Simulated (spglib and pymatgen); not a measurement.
## Er2Mo2C3 in C2/m

```cif
data_C6Er4Mo4
_chemical_formula_sum 'Er4 Mo4 C6'
_space_group_name_H-M_alt 'C2/m'
_space_group_IT_number 12
_space_group_name_Hall '-C 2y'
_cell_length_a 11.60426
_cell_length_b 3.31345
_cell_length_c 5.66237
_cell_angle_alpha 90.000
_cell_angle_beta 111.861
_cell_angle_gamma 90.000
loop_
_atom_site_label
_atom_site_type_symbol
_atom_site_symmetry_multiplicity
_atom_site_Wyckoff_symbol
_atom_site_fract_x
_atom_site_fract_y
_atom_site_fract_z
_atom_site_occupancy
Er1 Er 4 i 0.38927 0.00000 0.17371 1
Mo1 Mo 4 i 0.15627 0.00000 0.32679 1
C1 C 4 i 0.24820 0.00000 0.73537 1
C2 C 2 a 0.00000 0.00000 0.00000 1
```

Problem. What layers does a cut along (001) meet, and what is the surface unit cell?

Solution. Surface mesh 3.313 Å × 6.034 Å, angle 105.9°, area 19.23 Å². The stacking repeats (up to a lateral shift) every 5.255 Å. Layers (atoms within 0.1 Å grouped), per mesh:

| layer | height (Å) | atoms | gap to next (Å) |
|---|---|---|---|
| 1 | 0.00 | Mo | 0.33 |
| 2 | 0.33 | C | 0.48 |
| 3 | 0.80 | Er | 0.91 |
| 4 | 1.72 | C | 0.91 |
| 5 | 2.63 | Er | 0.48 |
| 6 | 3.11 | C | 0.33 |
| 7 | 3.43 | Mo | 1.82 |

The structure is the DFT-relaxed one (GGA, GGA+U or r2SCAN) of Materials Project entry mp-3776. Analysis: spglib and pymatgen, 0.01 Å.
